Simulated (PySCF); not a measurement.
Gas-phase reaction: 2 SnH2 + 2 F + H2 ⇌ 2 SnH3F

Energies from PySCF (xtb for GFN2), thermal terms from the rigid-rotor harmonic-oscillator model, ideal gas at 1 bar. † marks an energy on the PBE0/def2-TZVP geometry and frequencies; other levels use their own. CCSD(T) freezes the core. Open shells (unrestricted): F (multiplicity 2, electronic degeneracy 6); the rest are closed-shell singlets. GFN2 has no spin-polarisation term. Spin-orbit splitting is ignored; it lowers the true energy and changes the entropy of F. Sn: scalar-relativistic def2 core potential, no spin-orbit coupling. SnH2, SnH3F: computed as isolated molecules; such fragments, hydroxides, amides, oligomers or adducts are transient or little studied in the gas. CCSD(T) isn't extrapolated to the basis-set limit; its ΔH°(298 K) is -873.3 kJ in def2-SVP and -931.8 kJ in def2-TZVPP. The harmonic model lacks anharmonicity and excited electronic states, which grow with temperature; levels with a mode under 35 cm⁻¹ are left out.

ΔH° and ΔS° at 298 K: BLYP/def2-TZVP† -904 kJ, -381 J/K; CCSD(T)/def2-SVP† -873 kJ, -381 J/K; GFN2-xTB -655 kJ, -373 J/K; HF/def2-TZVP† -682 kJ, -381 J/K; PBE0/def2-SVP† -906 kJ, -381 J/K; r2SCAN/def2-TZVP† -964 kJ, -381 J/K.

Task: With the heat capacities included, give log10 K (1 bar) at 500, 600, 800, 1600, 2500 K from BLYP/def2-TZVP†, CCSD(T)/def2-SVP†, GFN2-xTB, HF/def2-TZVP†, PBE0/def2-SVP†, r2SCAN/def2-TZVP†.

Result: 
```tsv
T (K)	BLYP/def2-TZVP†	CCSD(T)/def2-SVP†	GFN2-xTB	HF/def2-TZVP†	PBE0/def2-SVP†	r2SCAN/def2-TZVP†
500	74.5	71.2	48.9	51.2	74.7	80.6
600	58.7	55.9	37.5	39.3	58.8	63.8
800	38.9	36.9	23.2	24.4	39.0	42.8
1600	9.5	8.4	2.0	2.2	9.5	11.4
2500	-1.0	-1.6	-5.5	-5.6	-0.9	0.3
```
